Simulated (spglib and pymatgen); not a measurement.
Na3CdPCO7: monoclinic, a = 5.2552 Å, b = 7.0042 Å, c = 9.1760 Å, α = 90.00°, β = 90.16°, γ = 90.00°.

Problem. Give the spacings of the planes (3 2 -2) and (-1 2 -1) and the angle between them.

Solution. d(3 2 -2) = 1.484 Å, d(-1 2 -1) = 2.776 Å, angle between normals 90.8°; both lie in the zone [258].

Problem. Compute d for (-2 1 2) and (201) and their interplanar angle.

Solution. d(-2 1 2) = 2.171 Å, d(201) = 2.524 Å, angle between normals 131.5°; both lie in the zone [1 6 -2].

Problem. Compute d for (-1 2 -1) and (-1 1 1) and their interplanar angle.

Solution. d(-1 2 -1) = 2.776 Å, d(-1 1 1) = 3.825 Å, angle between normals 46.3°; both lie in the zone [321].

The structure is the DFT-relaxed one (GGA, GGA+U or r2SCAN) of Materials Project entry mp-767430. By spglib and pymatgen, symprec 0.01 Å.
